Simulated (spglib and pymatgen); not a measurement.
## ScBi$_{3}$(MoO$_{6}$)$_{2}$: a form to analyse

This cell was written in a non-standard basis with a shifted origin.

```
CELL_PARAMETERS angstrom
    -11.13762    -8.12873   -13.46437
      7.39777    -2.12994     7.01474
     -7.56261     8.95907     0.84694
ATOMIC_POSITIONS crystal
  Bi 0.95420 0.52138 0.86521
  Bi 0.63500 0.19158 0.15441
  Bi 0.45420 0.52138 0.59981
  Bi 0.31580 0.86178 0.53541
  Bi 0.13500 0.19158 0.98081
  Bi 0.81580 0.86178 0.27001
  Mo 0.81230 0.88358 0.79231
  Mo 0.31230 0.88358 0.03491
  Mo 0.95770 0.49958 0.34291
  Mo 0.45770 0.49958 0.10031
  O  0.15380 0.79638 0.40721
  O  0.96860 0.02218 0.20961
  O  0.46860 0.02218 0.75621
  O  0.91560 0.85158 0.35201
  O  0.85440 0.53158 0.78321
  O  0.16380 0.06018 0.70821
  O  0.50530 0.16398 0.08611
  O  0.65380 0.79638 0.33281
  O  0.25210 0.93098 0.73231
  O  0.76470 0.21918 0.11371
  O  0.00530 0.16398 0.02151
  O  0.01790 0.45218 0.99291
  O  0.10620 0.32298 0.83961
  O  0.60620 0.32298 0.42701
  O  0.26470 0.21918 0.04911
  O  0.11620 0.58678 0.80241
  O  0.75210 0.93098 0.14231
  O  0.66380 0.06018 0.29561
  O  0.61620 0.58678 0.72801
  O  0.80140 0.36098 0.92561
  O  0.41560 0.85158 0.44321
  O  0.30140 0.36098 0.37901
  O  0.35440 0.53158 0.69201
  O  0.51790 0.45218 0.40291
  Sc 0.13500 0.19158 0.40791
  Sc 0.63500 0.19158 0.72731
```

Problem. Reduce this cell to its standard setting and name the space group.

Solution. Monoclinic, point group 2/m, Pearson symbol mS72; the primitive cell holds 36 atoms. Sites, in one of the equivalent choices of origin:

Space group C2/c (No. 15); a = 17.1961 Å, b = 11.7548 Å, c = 5.3854 Å, α = γ = 90.00°, β = 104.61°

| atom | site | symmetry | x | y | z |
|---|---|---|---|---|---|
| Sc | 4e | 2 | 0.0000 | 0.0903 | 0.7500 |
| Bi | 8f | 1 | 0.1543 | 0.1173 | 0.4308 |
| Bi | 4e | 2 | 0.0000 | 0.3368 | 0.2500 |
| Mo | 8f | 1 | 0.3313 | 0.1287 | 0.0727 |
| O | 8f | 1 | 0.4055 | 0.0437 | 0.2788 |
| O | 8f | 1 | 0.0817 | 0.0233 | 0.0836 |
| O | 8f | 1 | 0.1159 | 0.2823 | 0.1203 |
| O | 8f | 1 | 0.2474 | 0.4550 | 0.1329 |
| O | 8f | 1 | 0.0494 | 0.2044 | 0.5306 |
| O | 8f | 1 | 0.2836 | 0.2128 | 0.2688 |

Structure: Materials Project mp-1209046, relaxed with DFT. (spglib and pymatgen; tolerance 0.01 Å.)
